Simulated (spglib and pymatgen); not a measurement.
Space group P2₁/c (No. 14); a = 5.732 Å, b = 4.858 Å, c = 14.024 Å, α = 90.00°, β = 102.96°, γ = 90.00°

```csv
atom,site,symmetry,x,y,z
Co,4e,1,0.2395,0.1808,0.2335
H,4e,1,0.2894,0.7329,0.1321
H,4e,1,0.0169,0.8123,0.1166
Se,4e,1,0.6687,0.2645,0.1068
O,4e,1,0.1768,0.8894,0.1178
O,4e,1,0.4804,0.4115,0.1780
O,4e,1,0.3064,0.4254,0.3642
O,4e,1,0.0683,0.9104,0.3222
```

Problem. List all atoms of the conventional cell.

Solution. 32 atoms, in fractional coordinates:

```json
[
 {"atom": "Co", "x": "0.2395", "y": "0.1808", "z": "0.2335"},
 {"atom": "Co", "x": "0.2395", "y": "0.3192", "z": "0.7335"},
 {"atom": "Co", "x": "0.7605", "y": "0.6808", "z": "0.2665"},
 {"atom": "Co", "x": "0.7605", "y": "0.8192", "z": "0.7665"},
 {"atom": "H", "x": "0.2894", "y": "0.7329", "z": "0.1321"},
 {"atom": "H", "x": "0.2894", "y": "0.7671", "z": "0.6321"},
 {"atom": "H", "x": "0.7106", "y": "0.2329", "z": "0.3679"},
 {"atom": "H", "x": "0.7106", "y": "0.2671", "z": "0.8679"},
 {"atom": "H", "x": "0.0169", "y": "0.6877", "z": "0.6166"},
 {"atom": "H", "x": "0.0169", "y": "0.8123", "z": "0.1166"},
 {"atom": "H", "x": "0.9831", "y": "0.1877", "z": "0.8834"},
 {"atom": "H", "x": "0.9831", "y": "0.3123", "z": "0.3834"},
 {"atom": "Se", "x": "0.3313", "y": "0.7355", "z": "0.8932"},
 {"atom": "Se", "x": "0.3313", "y": "0.7645", "z": "0.3932"},
 {"atom": "Se", "x": "0.6687", "y": "0.2355", "z": "0.6068"},
 {"atom": "Se", "x": "0.6687", "y": "0.2645", "z": "0.1068"},
 {"atom": "O", "x": "0.1768", "y": "0.6106", "z": "0.6178"},
 {"atom": "O", "x": "0.1768", "y": "0.8894", "z": "0.1178"},
 {"atom": "O", "x": "0.8232", "y": "0.1106", "z": "0.8822"},
 {"atom": "O", "x": "0.8232", "y": "0.3894", "z": "0.3822"},
 {"atom": "O", "x": "0.4804", "y": "0.0885", "z": "0.6780"},
 {"atom": "O", "x": "0.4804", "y": "0.4115", "z": "0.1780"},
 {"atom": "O", "x": "0.5196", "y": "0.5885", "z": "0.8220"},
 {"atom": "O", "x": "0.5196", "y": "0.9115", "z": "0.3220"},
 {"atom": "O", "x": "0.3064", "y": "0.0746", "z": "0.8642"},
 {"atom": "O", "x": "0.3064", "y": "0.4254", "z": "0.3642"},
 {"atom": "O", "x": "0.6936", "y": "0.5746", "z": "0.6358"},
 {"atom": "O", "x": "0.6936", "y": "0.9254", "z": "0.1358"},
 {"atom": "O", "x": "0.0683", "y": "0.5896", "z": "0.8222"},
 {"atom": "O", "x": "0.0683", "y": "0.9104", "z": "0.3222"},
 {"atom": "O", "x": "0.9317", "y": "0.0896", "z": "0.6778"},
 {"atom": "O", "x": "0.9317", "y": "0.4104", "z": "0.1778"}
]
```

Coordinates from mp-757297 of the Materials Project (computed, not measured). Analysis: spglib and pymatgen, 0.01 Å.
